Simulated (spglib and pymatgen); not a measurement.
**SrCdPt in Pnma**

Space group Pnma (No. 62); a = 7.5515 Å, b = 4.4845 Å, c = 8.6426 Å, α = β = γ = 90.00°

| atom | site | symmetry | x | y | z |
|---|---|---|---|---|---|
| Sr | 4c | .m. | 0.0295 | 0.2500 | 0.6808 |
| Cd | 4c | .m. | 0.1449 | 0.2500 | 0.0657 |
| Pt | 4c | .m. | 0.2703 | 0.2500 | 0.3775 |

### Question
Generate every atomic position in the conventional cell.

### Answer
12 atoms, in fractional coordinates:

```
atom       x       y       z
----  ------  ------  ------
Sr    0.0295  0.2500  0.6808
Sr    0.4705  0.7500  0.1808
Sr    0.5295  0.2500  0.8192
Sr    0.9705  0.7500  0.3192
Cd    0.1449  0.2500  0.0657
Cd    0.3551  0.7500  0.5657
Cd    0.6449  0.2500  0.4343
Cd    0.8551  0.7500  0.9343
Pt    0.2297  0.7500  0.8775
Pt    0.2703  0.2500  0.3775
Pt    0.7297  0.7500  0.6225
Pt    0.7703  0.2500  0.1225
```

Coordinates from mp-1102073 of the Materials Project (computed, not measured). By spglib and pymatgen, symprec 0.01 Å.
